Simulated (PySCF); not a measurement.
Gas-phase reaction: 4 CClF₃ + 2 CF₂ ⇌ 4 CF₄ + C₂Cl₄

Computed with PySCF and rigid-rotor harmonic-oscillator thermochemistry at 1 bar. Table values come from the NASA 1993 polynomials. After a fit of one offset per element over all species, the range-separated, M06-2X, PBE0/def2-QZVP and CCSD(T)/def2-TZVPP enthalpies, where run, lie to one side of the table for CF₂ (-21 kJ/mol): a fault of the table's entry, another state or a shared error of the levels is possible; this was not checked at source. † marks an energy on the PBE0/def2-TZVP geometry and frequencies; other levels use their own. MP2 and CCSD(T) freeze the core. 6-31G* has spherical d functions here. All species are closed-shell singlets. B3LYP is the form with VWN-RPA correlation. MP2 isn't extrapolated to the basis-set limit; its ΔH°(298 K) is -601.5 kJ in def2-SVP and -575.9 kJ in def2-TZVPP. CCSD(T) isn't extrapolated to the basis-set limit; its ΔH°(298 K) is -547.9 kJ in def2-SVP and -518.8 kJ in def2-TZVPP. The harmonic model lacks anharmonicity and excited electronic states, which grow with temperature; levels with a mode under 35 cm⁻¹ are left out. Soft modes under 120 cm⁻¹ make the harmonic entropy rough for C₂Cl₄. The table's entry may be an old estimate for CClF₃, CF₂, C₂Cl₄ (not checked at source).

```
level              ΔH°(298 K), kJ  minus table  ΔG°(1600 K), kJ
-----------------  --------------  -----------  ---------------
table                      -548.9            -           -174.9
B3LYP/6-31G*               -534.8         14.1           -160.5
B3LYP/def2-TZVP†           -484.9         64.0           -110.7
CCSD(T)/def2-SVP†          -547.9          1.0           -173.7
HF/def2-TZVP†              -485.6         63.3           -111.4
M06-2X/def2-TZVP†          -535.3         13.6           -161.2
MP2/def2-SVP†              -601.5        -52.6           -227.4
PBE/def2-TZVP†             -496.9         52.0           -122.7
PBE0/def2-QZVP†            -537.4         11.5           -163.2
PBE0/def2-SVP†             -579.2        -30.3           -205.0
PBE0/def2-TZVP             -537.6         11.3           -163.4
r2SCAN/def2-TZVP†          -527.6         21.3           -153.4
```
